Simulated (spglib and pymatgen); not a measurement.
AlCuGeSe4: one structure

Space group I-4 (No. 82); a = 5.585 Å, b = 5.585 Å, c = 10.764 Å, α = 90.00°, β = 90.00°, γ = 90.00°

```json
[
 {"atom": "Al", "site": "2c", "symmetry": "-4..", "x": "0.0000", "y": "0.5000", "z": "0.2500"},
 {"atom": "Cu", "site": "2a", "symmetry": "-4..", "x": "0.0000", "y": "0.0000", "z": "0.0000"},
 {"atom": "Ge", "site": "2b", "symmetry": "-4..", "x": "0.0000", "y": "0.0000", "z": "0.5000"},
 {"atom": "Se", "site": "8g", "symmetry": "1", "x": "0.2612", "y": "0.2377", "z": "0.3679"}
]
```

**Question.** Which reflections appear in the electron diffraction pattern down [011]?

**Answer.** one of each Friedel pair, out to 0.82 1/Å (kinematic intensities, thin crystal, no double diffraction; above 0.5 % of the strongest):

```
hkl     g (1/Å)  d (Å)  I (%)
------  -------  -----  -----
0 1 -1    0.202  4.957    5.0
200       0.358  2.792     30
0 2 -2    0.403  2.479     19
2 1 -1    0.411  2.433    7.3
2 -1 1    0.411  2.433    5.2
2 2 -2    0.539  1.854    4.1
2 -2 2    0.539  1.854    4.1
2 3 -3    0.703  1.422    3.4
2 -3 3    0.703  1.422    3.2
400       0.716  1.396    100
4 1 -1    0.744  1.344    1.4
4 -1 1    0.744  1.344    1.9
0 4 -4    0.807  1.239    4.2
4 2 -2    0.822  1.216    6.0
4 -2 2    0.822  1.216    6.0
```

Coordinates from mp-1228980 of the Materials Project (computed, not measured). Worked out with spglib and pymatgen to 0.01 Å.
